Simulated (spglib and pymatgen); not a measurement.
Simulated powder pattern, Cu Kα1, λ = 1.54056 Å (kinematic, ideal powder, no thermal factors, no anomalous dispersion; the 14 strongest lines at most, above 1 %, up to 2θ = 90°):

```csv
2θ (°),I/Imax (%)
12.65,27
18.38,16
18.57,29
27.59,100
27.93,45
32.22,35
32.40,43
32.68,67
37.08,15
37.37,14
52.12,19
56.16,16
59.83,12
60.74,14
```

### Question
To which candidate does the pattern belong?
A) KIn(GeO3)2, C2/c (No. 15), a = 10.5177 Å, b = 9.6482 Å, c = 5.7238 Å, α = γ = 90.00°, β = 105.26°
B) LiInGeO4, Pnma (No. 62), a = 10.8904 Å, b = 6.1745 Å, c = 5.0688 Å, α = β = γ = 90.00°
C) K2Ge(IO3)6, R-3, hexagonal axes (No. 148), a = b = 11.4016 Å, c = 11.6201 Å, α = β = 90.00°, γ = 120.00°
D) K2Zn(GeO3)2, C222₁ (No. 20), a = 6.5107 Å, b = 9.9060 Å, c = 11.0650 Å, α = β = γ = 90.00°

### Answer
A, KIn(GeO3)2, C2/c (No. 15), a = 10.5177 Å, b = 9.6482 Å, c = 5.7238 Å, α = γ = 90.00°, β = 105.26°

Other candidates: LiInGeO4, DFT-relaxed, Materials Project mp-17854; K2Zn(GeO3)2, DFT-relaxed, Materials Project mp-560398; K2Ge(IO3)6, DFT-relaxed, Materials Project mp-560685.

Coordinates from mp-8709 of the Materials Project (computed, not measured). Analysis: spglib and pymatgen, 0.01 Å.
